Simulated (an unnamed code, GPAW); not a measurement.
# 1,4-phenylene between two Al chains: relaxation, then transmission at several levels

Wanted: T(E) of 1,4-phenylene between two Al chains at a relaxed geometry in two programs, beside the unrelaxed structure.

Main program and level: GPAW 26.7.0 and the unnamed code; unnamed-code plane waves; relaxation of the junction with the lead ends held; PAW set soft_1, in the first sound run; inputs show where later runs differ.

### 1. The starting structure

The cell holds 24 atoms: 14 Al, 6 C and 4 H. Its edges and angles: a = 10.798 Å, b = 9.000 Å, c = 37.810 Å, α = 90.0°, β = 90.0°, γ = 90.0°. Regions: left lead, 7 atoms (7 Al); channel, 10 atoms (6 C and 4 H); right lead, 7 atoms (7 Al). Vacuum lies along a and b. The structure is stacked along c, and the current runs across the ab planes.

### 2. Relaxation

Transmission follows bond lengths closely, so the atoms between the held lead ends are relaxed first, from a slightly shaken start that lets symmetry break.

input.yaml reads:

```yaml
crystal:
  lattice:
    - [10.7981810155, 0.0, 0.0]
    - [0.0, 9.0, 0.0]
    - [0.0, 0.0, 37.8096518313]
  atoms:
    - { symbol: Al, position: [0.5, 0.5, 0.0317379278] }
    - { symbol: Al, position: [0.5, 0.5, 0.0952137834] }
    - { symbol: Al, position: [0.5, 0.5, 0.158689639] }
    - { symbol: Al, position: [0.5, 0.5, 0.2221654946] }
    - { symbol: Al, position: [0.5, 0.5, 0.2856413502] }
    - { symbol: Al, position: [0.5037527079, 0.5011436353, 0.3481944334] }
    - { symbol: Al, position: [0.4994802296, 0.4988684513, 0.412412412] }
    - { symbol: C, position: [0.5016582161, 0.4957366025, 0.4638762541] }
    - { symbol: H, position: [0.6958896301, 0.4993718089, 0.4678873454] }
    - { symbol: H, position: [0.3028204825, 0.4976965784, 0.4685870693] }
    - { symbol: C, position: [0.6128819754, 0.4968185426, 0.4815883804] }
    - { symbol: C, position: [0.3858246393, 0.5014472762, 0.4804899688] }
    - { symbol: C, position: [0.6132001887, 0.4940982542, 0.5193155029] }
    - { symbol: C, position: [0.3888897115, 0.5045217674, 0.5178816526] }
    - { symbol: H, position: [0.6932044186, 0.4954346865, 0.5326239466] }
    - { symbol: H, position: [0.306432655, 0.5019061032, 0.5338573386] }
    - { symbol: C, position: [0.4975614013, 0.4982279684, 0.5366265614] }
    - { symbol: Al, position: [0.5032488425, 0.4981174059, 0.5871761131] }
    - { symbol: Al, position: [0.5045034128, 0.49709086, 0.6508567506] }
    - { symbol: Al, position: [0.5, 0.5, 0.7143586498] }
    - { symbol: Al, position: [0.5, 0.5, 0.7778345054] }
    - { symbol: Al, position: [0.5, 0.5, 0.841310361] }
    - { symbol: Al, position: [0.5, 0.5, 0.9047862166] }
    - { symbol: Al, position: [0.5, 0.5, 0.9682620722] }
kpoints:
  mp_grid: { grid: [1, 1, 2] }
hamiltonian:
  xc: pbe
  pseudopotentials: { kind: paw, paw: { folder: soft_1 } }
scf:
  occupations: { method: fermi_dirac, width: 0.1 }
relax:
  f_tol: 0.03
  max_steps: 80
  constraints: [{ sites: [0, 1, 2, 3, 4, 19, 20, 21, 22, 23] }]
```

Launch:

```sh
$ dft run input.yaml --threads 4 --pin off --max-ram 8192MiB --backend cpu --events-out ev --progress --plain --runs-dir out
```

Numbers of over 12 decimals in the logs are rounded to 6 here.

Output:

```text
Engine: dft, x86_64-unknown-linux-gnu
Pseudopotentials: kind: paw
Pseudopotential: Al, paw, valence charge 3, recommended cutoff 420 eV (normal), soft_1/Al.paw
Pseudopotential: C, paw, valence charge 4, recommended cutoff 420 eV (normal), soft_1/C.paw
Pseudopotential: H, paw, valence charge 1, recommended cutoff 420 eV (normal), soft_1/H.paw
Functional definition: PBE
  parameter kappa = 0.804
  parameter beta = 0.066725
  exchange = pbe_x(kappa = kappa, mu = beta*pi^2/3)
  correlation = pbe_c(beta = beta)
Crystal: 24 atoms, lattice volume = 3674.479 Å³
Basis set: ecut = 420 eV, 71721 PW (Γ), exchange–correlation on 150×128×512 points (8 copies of the dense FFT grid, shifted against one another)
Bands: 59, of which v1, the nominal top of the filled ones, is band 35 counted from 1 (34 counted from 0)
Symmetry: 1 space group operations
Space group: P1 (ITA 1), of the structure as read, at distance tolerance 1.5e-4 Å
k-points: 2
Non-local potential: Al, projectors of the file, l = 0: 2, l = 1: 2, l = 2: 1
Non-local potential: C, projectors of the file, l = 0: 2, l = 1: 2, l = 2: 1
Non-local potential: H, projectors of the file, l = 0: 2, l = 1: 1
PAW form: soft (Blöchl's): semilocal exchange-correlation on the pseudo side does not see the compensation charge
PAW one-centre angular grid: Al, 110 points (default); XC on 64 Gauss nodes
PAW one-centre angular grid: C, 110 points (default); XC on 64 Gauss nodes
PAW one-centre angular grid: H, 110 points (default); XC on 64 Gauss nodes
Initial density: superposition of atomic densities (neutral atoms: chi_scale 0, normalization atom)
Initial wavefunctions: pseudopotential atomic-orbital guess
Functional: x = pbe(κ = 0.804, μ = 0.219515), c = pbe(β = 0.066725)
SCF iter   1: F=—  HF=-9081.688306 eV  |F-HF|=—  |Δ(HF+E_count)|=         —  Δρ=3.16e-2  dr2=1.18e2  ethr=3.10e-3  ⟨swp⟩=22.5  Hψ=814  notcnv=0
preconditioner: auto → LDOS  [metal: Δε(μ)=0.152 eV  Ē_g=5.006 eV  σ=0.100 eV  W_gap=0.32  n_scr=172 (ndim 8)  ℏωp=4.1 eV  f_vac=0.629  D(μ)=23.07/eV (n_scr^D=80)  β→1.0]
SCF iter   2: F=—  HF=-9222.764163 eV  |F-HF|=—  |Δ(HF+E_count)|=    1.41e2  Δρ=7.82e-2  dr2=2.60e3  ethr=3.10e-3  ⟨swp⟩=24.0  Hψ=1640  notcnv=0  defer=6  recentre
SCF iter   3: F=—  HF=-9069.408835 eV  |F-HF|=—  |Δ(HF+E_count)|=    1.53e2  Δρ=1.51e-2  dr2=1.14e1  ethr=3.10e-3  ⟨swp⟩=20.0  Hψ=1523  notcnv=0  defer=2
SCF iter   4: F=—  HF=-9066.624268 eV  |F-HF|=—  |Δ(HF+E_count)|=    2.78e0  Δρ=6.57e-3  dr2=4.19e0  ethr=3.10e-3  ⟨swp⟩=7.0  Hψ=333  notcnv=0  defer=5
SCF iter   5: F=—  HF=-9066.264660 eV  |F-HF|=—  |Δ(HF+E_count)|=   3.60e-1  Δρ=2.53e-3  dr2=1.80e0  ethr=3.10e-3  ⟨swp⟩=4.5  Hψ=257  notcnv=0  defer=2
SCF iter   6: F=—  HF=-9066.144663 eV  |F-HF|=—  |Δ(HF+E_count)|=   1.20e-1  Δρ=1.17e-3  dr2=3.64e-1  ethr=2.57e-3  ⟨swp⟩=2.5  Hψ=148  notcnv=0  defer=2
SCF iter   7: F=—  HF=-9066.086971 eV  |F-HF|=—  |Δ(HF+E_count)|=   5.77e-2  Δρ=7.28e-4  dr2=6.09e-2  ethr=5.21e-4  ⟨swp⟩=6.5  Hψ=199  notcnv=0  defer=2
SCF iter   8: F=—  HF=-9066.075570 eV  |F-HF|=—  |Δ(HF+E_count)|=   1.14e-2  Δρ=4.43e-4  dr2=1.51e-2  ethr=8.70e-5  ⟨swp⟩=2.0  Hψ=193  notcnv=0  defer=1
SCF iter   9: F=—  HF=-9066.074415 eV  |F-HF|=—  |Δ(HF+E_count)|=   1.16e-3  Δρ=3.65e-4  dr2=4.47e-3  ethr=2.16e-5  ⟨swp⟩=2.0  Hψ=189  notcnv=0  defer=1
SCF iter  10: F=—  HF=-9066.073733 eV  |F-HF|=—  |Δ(HF+E_count)|=   6.81e-4  Δρ=1.03e-4  dr2=1.24e-3  ethr=6.38e-6  ⟨swp⟩=2.0  Hψ=168  notcnv=0  defer=1
SCF iter  11: F=—  HF=-9066.073655 eV  |F-HF|=—  |Δ(HF+E_count)|=   7.81e-5  Δρ=4.11e-5  dr2=1.50e-4  ethr=1.78e-6  ⟨swp⟩=2.0  Hψ=158  notcnv=0  defer=1
SCF iter  12: F=—  HF=-9066.073672 eV  |F-HF|=—  |Δ(HF+E_count)|=   1.63e-5  Δρ=2.83e-5  dr2=5.87e-5  ethr=2.14e-7  ⟨swp⟩=2.0  Hψ=192  notcnv=0  defer=1
SCF iter  13: F=-9066.073668 eV  HF=-9066.073671 eV  |F-HF|=2.28e-6  |Δ(HF+E_count)|=   8.27e-7  Δρ=9.99e-6  dr2=6.71e-6  ethr=3.21e-8  ⟨swp⟩=4.0  Hψ=462  notcnv=0
SCF 1 converged in 13 iterations: F = -9066.073668 eV  dr2 = 6.71e-6
  greatest PAW one-centre occupation: 0.683 electrons in one spin orbital (limit 2), on the C atom at site 11 (counted from 0), in its partial waves of l = 0
relax step   1: F+E_penalty+E_count = -9066.07366849 eV  Δ(F+E_penalty+E_count) = +0.000e0 eV  max|allowed force component| = 3.720e0 eV/Å  Δτ_max = 0.0000 Å  (13 SCF iters, dr2 threshold 2.25e-5 eV, accepted)
Initial density: handed on by an earlier stage of this run
Initial wavefunctions: those handed on with the density
iter 1 solved again at ethr=5.27e-4 eV; its pass at ethr=3.10e-3 eV (dr2=3.69e-1 eV) is discarded
SCF iter   1: F=—  HF=-9066.673345 eV  |F-HF|=—  |Δ(HF+E_count)|=         —  Δρ=2.55e-3  dr2=3.88e-1  ethr=5.27e-4  ⟨swp⟩=1.0  Hψ=449  notcnv=0  defer=1
preconditioner: auto → LDOS  [metal: Δε(μ)=0.050 eV  Ē_g=5.371 eV  σ=0.100 eV  W_gap=0.13  n_scr=172 (ndim 8)  ℏωp=4.7 eV  f_vac=0.665  D(μ)=20.70/eV (n_scr^D=68)  β→1.0]
SCF iter   2: F=—  HF=-9066.649317 eV  |F-HF|=—  |Δ(HF+E_count)|=   2.40e-2  Δρ=1.05e-3  dr2=9.14e-2  ethr=5.27e-4  ⟨swp⟩=5.5  Hψ=239  notcnv=0  defer=1
SCF iter   3: F=—  HF=-9066.633274 eV  |F-HF|=—  |Δ(HF+E_count)|=   1.60e-2  Δρ=2.42e-4  dr2=3.72e-3  ethr=1.31e-4  ⟨swp⟩=2.0  Hψ=230  notcnv=0  defer=1
SCF iter   4: F=—  HF=-9066.632695 eV  |F-HF|=—  |Δ(HF+E_count)|=   5.80e-4  Δρ=9.19e-5  dr2=5.13e-4  ethr=5.32e-6  ⟨swp⟩=2.0  Hψ=168  notcnv=0  defer=1
SCF iter   5: F=—  HF=-9066.632687 eV  |F-HF|=—  |Δ(HF+E_count)|=   7.12e-6  Δρ=3.94e-5  dr2=1.89e-4  ethr=7.33e-7  ⟨swp⟩=2.0  Hψ=166  notcnv=0  defer=1
SCF iter   6: F=-9066.632688 eV  HF=-9066.632707 eV  |F-HF|=1.80e-5  |Δ(HF+E_count)|=   1.91e-5  Δρ=2.25e-5  dr2=4.38e-5  ethr=1.43e-7  ⟨swp⟩=3.0  Hψ=410  notcnv=0
SCF 2 converged in 6 iterations: F = -9066.632688 eV  dr2 = 4.38e-5
  greatest PAW one-centre occupation: 0.676 electrons in one spin orbital (limit 2), on the C atom at site 10 (counted from 0), in its partial waves of l = 0
relax step   2: F+E_penalty+E_count = -9066.63268847 eV  Δ(F+E_penalty+E_count) = -5.590e-1 eV  max|allowed force component| = 1.499e0 eV/Å  Δτ_max = 0.0677 Å  (6 SCF iters, dr2 threshold 1.00e-4 eV, accepted)
iter 1 solved again at ethr=9.72e-5 eV; its pass at ethr=3.10e-3 eV (dr2=6.81e-2 eV) is discarded
SCF iter   1: F=—  HF=-9066.765253 eV  |F-HF|=—  |Δ(HF+E_count)|=         —  Δρ=1.52e-3  dr2=1.06e-1  ethr=9.72e-5  ⟨swp⟩=2.5  Hψ=498  notcnv=0  defer=1
[...]
greatest PAW one-centre occupation: 0.676 electrons in one spin orbital (limit 2), on the C atom at site 11 (counted from 0), in its partial waves of l = 0
relax step   3: F+E_penalty+E_count = -9066.75385889 eV  Δ(F+E_penalty+E_count) = -1.212e-1 eV  max|allowed force component| = 1.987e-1 eV/Å  Δτ_max = 0.2000 Å  (6 SCF iters, dr2 threshold 1.00e-4 eV, accepted)
[... from here on, the SCF cycles and remarks between the steps are left out ...]
relax step   4: F+E_penalty+E_count = -9066.81513233 eV  Δ(F+E_penalty+E_count) = -6.127e-2 eV  max|allowed force component| = 3.883e-1 eV/Å  Δτ_max = 0.1904 Å  (8 SCF iters, dr2 threshold 2.47e-6 eV, accepted)
relax step   5: F+E_penalty+E_count = -9066.90635783 eV  Δ(F+E_penalty+E_count) = -9.123e-2 eV  max|allowed force component| = 4.663e-1 eV/Å  Δτ_max = 0.1951 Å  (7 SCF iters, dr2 threshold 9.42e-6 eV, accepted)
relax step   6: F+E_penalty+E_count = -9067.01210621 eV  Δ(F+E_penalty+E_count) = -1.057e-1 eV  max|allowed force component| = 5.079e-1 eV/Å  Δτ_max = 0.1950 Å  (5 SCF iters, dr2 threshold 1.00e-4 eV, accepted)
relax step   7: F+E_penalty+E_count = -9067.12792248 eV  Δ(F+E_penalty+E_count) = -1.158e-1 eV  max|allowed force component| = 2.717e-1 eV/Å  Δτ_max = 0.1940 Å  (6 SCF iters, dr2 threshold 1.00e-4 eV, accepted)
relax step   8: F+E_penalty+E_count = -9067.19926502 eV  Δ(F+E_penalty+E_count) = -7.134e-2 eV  max|allowed force component| = 2.540e-1 eV/Å  Δτ_max = 0.1954 Å  (7 SCF iters, dr2 threshold 2.11e-5 eV, accepted)
relax step   9: F+E_penalty+E_count = -9067.24821301 eV  Δ(F+E_penalty+E_count) = -4.895e-2 eV  max|allowed force component| = 1.095e-1 eV/Å  Δτ_max = 0.1951 Å  (6 SCF iters, dr2 threshold 1.85e-5 eV, accepted)
relax step  10: F+E_penalty+E_count = -9067.26084093 eV  Δ(F+E_penalty+E_count) = -1.263e-2 eV  max|allowed force component| = 7.287e-2 eV/Å  Δτ_max = 0.2000 Å  (7 SCF iters, dr2 threshold 2.23e-6 eV, accepted)
relax step  11: F+E_penalty+E_count = -9067.26419049 eV  Δ(F+E_penalty+E_count) = -3.350e-3 eV  max|allowed force component| = 3.370e-2 eV/Å  Δτ_max = 0.1078 Å  (7 SCF iters, dr2 threshold 9.87e-7 eV, accepted)
relax step  12: F+E_penalty+E_count = -9067.26499863 eV  Δ(F+E_penalty+E_count) = -8.081e-4 eV  max|allowed force component| = 3.435e-2 eV/Å  Δτ_max = 0.0961 Å  (8 SCF iters, accepted)
relax step  13: F+E_penalty+E_count = -9067.26539982 eV  Δ(F+E_penalty+E_count) = -4.012e-4 eV  max|allowed force component| = 1.624e-2 eV/Å  Δτ_max = 0.0371 Å  (8 SCF iters, accepted)
SCF iter   1: F=—  HF=-9067.266541 eV  |F-HF|=—  |Δ(HF+E_count)|=         —  Δρ=5.54e-4  dr2=6.09e-3  ethr=7.51e-5  ⟨swp⟩=2.0  Hψ=269  notcnv=0  defer=1
preconditioner: auto → LDOS  [metal: Δε(μ)=0.147 eV  Ē_g=5.234 eV  σ=0.100 eV  W_gap=0.35  n_scr=172 (ndim 8)  ℏωp=4.7 eV  f_vac=0.661  D(μ)=19.08/eV (n_scr^D=66)  β→1.0]
SCF iter   2: F=—  HF=-9067.265635 eV  |F-HF|=—  |Δ(HF+E_count)|=   9.07e-4  Δρ=1.28e-4  dr2=1.13e-3  ethr=8.70e-6  ⟨swp⟩=2.0  Hψ=188  notcnv=0  defer=1
SCF iter   3: F=—  HF=-9067.265365 eV  |F-HF|=—  |Δ(HF+E_count)|=   2.70e-4  Δρ=4.35e-5  dr2=1.63e-4  ethr=1.61e-6  ⟨swp⟩=2.5  Hψ=175  notcnv=0  defer=1
SCF iter   4: F=—  HF=-9067.265332 eV  |F-HF|=—  |Δ(HF+E_count)|=   3.32e-5  Δρ=1.54e-5  dr2=1.57e-5  ethr=2.32e-7  ⟨swp⟩=2.0  Hψ=172  notcnv=0  defer=1
SCF iter   5: F=—  HF=-9067.265570 eV  |F-HF|=—  |Δ(HF+E_count)|=   2.38e-4  Δρ=4.61e-6  dr2=2.22e-6  ethr=2.25e-8  ⟨swp⟩=2.0  Hψ=174  notcnv=0  defer=1
SCF iter   6: F=—  HF=-9067.265571 eV  |F-HF|=—  |Δ(HF+E_count)|=   7.86e-7  Δρ=2.22e-6  dr2=4.79e-7  ethr=3.16e-9  ⟨swp⟩=2.0  Hψ=178  notcnv=0  defer=1
SCF iter   7: F=-9067.265571 eV  HF=-9067.265571 eV  |F-HF|=1.22e-8  |Δ(HF+E_count)|=   1.35e-7  Δρ=7.47e-7  dr2=5.12e-8  ethr=1.43e-10  ⟨swp⟩=3.0  Hψ=461  notcnv=0
SCF 14 converged in 7 iterations: F = -9067.265571 eV  dr2 = 5.12e-8
relax step  14: F+E_penalty+E_count = -9067.26557074 eV  Δ(F+E_penalty+E_count) = -1.709e-4 eV  max|allowed force component| = 1.067e-2 eV/Å  Δτ_max = 0.0304 Å  (7 SCF iters, accepted)
SCF converged after 7 iterations
Free energy (F): -9067.265571 eV
Harris-Foulkes:  -9067.265571 eV  (|F-HF|=1.22e-8)
Internal energy: -9066.635913 eV  (E = F + TS)
E sigma→0 (E₀):  -9066.950742 eV
Entropy (-TS):   -0.629658 eV (-26.236 meV/atom)
Fermi energy:    -3.065344 eV
--- Per-component energies (eV) ---
  E_band       = -574.514868
  E_kinetic    = 839.114724
  E_local      = -7589.624989  (includes V_loc(G=0)·N_el)
  E_nonlocal   = 295.932664
  E_hartree    = 3360.005927
  E_xc         = -800.486738
  E_vxc        = -739.927759  (∫ρ·V_xc dr)
  E_paw        = -7175.398070  (= ΣΔE_a)
  E_vpaw       = -100.019368  (= ΣTr[D̂ρ^β])
  E_aug_tail   = -0.004321  (compensation charges beyond the density's cutoff)
  E_ewald      = 2003.824891
  E_smearing   = -0.629658  (= −TS)
  E_closure    = -0.000000  (closes the sum)
  Σ components = -9067.265571   (vs F -9067.265571, Δ=0.00e0)
--- Forces (eV/Å), atoms counted from 1 ---
  atom   1  Al     0.00056084     0.00016569    -0.02487652
  atom   2  Al     0.01460294    -0.00042725    -0.02307727
  atom   3  Al    -0.07367374     0.00144381    -0.02192931
  atom   4  Al     0.14647925    -0.00257536    -0.36010541
  atom   5  Al    -0.08784261     0.00053725     1.15897298
  atom   6  Al    -0.00167426    -0.00007778    -0.00694774
  atom   7  Al     0.00343230    -0.00006225     0.00191547
  atom   8  C     -0.00336525     0.00147738    -0.00275553
  atom   9  H     -0.00304700     0.00224140    -0.00508015
  atom  10  H     -0.00011470    -0.00050067    -0.00136250
  atom  11  C      0.00133171    -0.00581560     0.01066579
  atom  12  C      0.00138269     0.00209581     0.00169654
  atom  13  C      0.00280242     0.00362843    -0.01063748
  atom  14  C     -0.00488648    -0.00044224    -0.00189296
  atom  15  H     -0.00196977    -0.00088200     0.00201723
  atom  16  H      0.00140892     0.00010128     0.00074219
  atom  17  C      0.01024479    -0.00009034     0.00513077
  atom  18  Al    -0.00136208    -0.00084088     0.00311167
  atom  19  Al    -0.00027775     0.00062186    -0.00882455
  atom  20  Al    -0.09142988     0.00210073    -1.14820236
  atom  21  Al     0.14629597    -0.00493761     0.36008493
  atom  22  Al    -0.07416653     0.00266509     0.02377948
  atom  23  Al     0.01488840    -0.00059393     0.02270601
  atom  24  Al     0.00047922    -0.00009924     0.02488340
  max |Σ_I F_I| component: 2.66e-4 eV/Å
--- Relaxed structure (14 steps of the walk, 14 accepted, 0 SCFs on fresh bases) ---
  F+E_penalty+E_count = -9067.26557074 eV   max|allowed force component| = 1.067e-2 eV/Å
  atoms:
    - { symbol: Al, position: [0.5, 0.5, 0.0317379278] }
    - { symbol: Al, position: [0.5, 0.5, 0.0952137834] }
    - { symbol: Al, position: [0.5, 0.5, 0.158689639] }
    - { symbol: Al, position: [0.5, 0.5, 0.2221654946] }
    - { symbol: Al, position: [0.5, 0.5, 0.2856413502] }
    - { symbol: Al, position: [0.604603, 0.497488, 0.347643] }
    - { symbol: Al, position: [0.485210, 0.499398, 0.408654] }
    - { symbol: C, position: [0.498775, 0.498979, 0.461795] }
    - { symbol: H, position: [0.699211, 0.493089, 0.468081] }
    - { symbol: H, position: [0.298309, 0.504779, 0.467965] }
    - { symbol: C, position: [0.609802, 0.495793, 0.481642] }
    - { symbol: C, position: [0.387748, 0.502205, 0.481595] }
    - { symbol: C, position: [0.609643, 0.495806, 0.518678] }
    - { symbol: C, position: [0.387597, 0.502324, 0.518609] }
    - { symbol: H, position: [0.698931, 0.493232, 0.532308] }
    - { symbol: H, position: [0.298059, 0.504990, 0.532184] }
    - { symbol: C, position: [0.498475, 0.499130, 0.538462] }
    - { symbol: Al, position: [0.485702, 0.499960, 0.591610] }
    - { symbol: Al, position: [0.605211, 0.495620, 0.652577] }
    - { symbol: Al, position: [0.5, 0.5, 0.7143586498] }
    - { symbol: Al, position: [0.5, 0.5, 0.7778345054] }
    - { symbol: Al, position: [0.5, 0.5, 0.841310] }
    - { symbol: Al, position: [0.5, 0.5, 0.9047862166] }
    - { symbol: Al, position: [0.5, 0.5, 0.9682620722] }
```

Wall time 2 min (4 threads of Intel Xeon Platinum 8488C (Sapphire Rapids), shared host); peak memory 3.2 GiB.

The steps of the relaxation:

| step | energy less that of the first step (eV) | largest force component (eV/Å) |
| --- | --- | --- |
| 1 | 0.0000 | 3.7199 |
| 2 | -0.5590 | 1.4987 |
| 3 | -0.6802 | 0.1987 |
| 4 | -0.7415 | 0.3883 |
| 5 | -0.8327 | 0.4663 |
| 6 | -0.9384 | 0.5079 |
| 7 | -1.0543 | 0.2717 |
| 8 | -1.1256 | 0.2540 |
| 9 | -1.1745 | 0.1095 |
| 10 | -1.1872 | 0.0729 |
| 11 | -1.1905 | 0.0337 |
| 12 | -1.1913 | 0.0344 |
| 13 | -1.1917 | 0.0162 |
| 14 | -1.1919 | 0.0107 |

The atoms that moved most (Å):

| atom | dx | dy | dz | length |
| --- | --- | --- | --- | --- |
| Al6 | 1.089 | -0.033 | -0.021 | 1.090 |
| Al19 | 1.087 | -0.013 | 0.065 | 1.089 |
| Al18 | -0.189 | 0.017 | 0.168 | 0.254 |
| Al7 | -0.154 | 0.005 | -0.142 | 0.210 |
| H16 | -0.090 | 0.028 | -0.063 | 0.114 |
| C8 | -0.031 | 0.029 | -0.079 | 0.090 |
| H10 | -0.049 | 0.064 | -0.024 | 0.084 |
| C17 | 0.010 | 0.008 | 0.069 | 0.071 |

This step gave:

| Property | Result |
| --- | --- |
| free energy | -9067.2656 eV |
| smearing term TS | 0.6297 eV |
| symmetry operations | 1 |

The relaxation lowered the energy of the cell by 1.19 eV.

[end of part 1 of 4]

[Logs are printed without paths, hosts, clocks, repeated set-up lines and the standing remarks that a program may print on its own settings, such as how far it seeks lower states.]

[Hosts, paths, dates, database ids (printed as entryN), source tags and the programs' standing remarks are cut or masked in the printed files.]
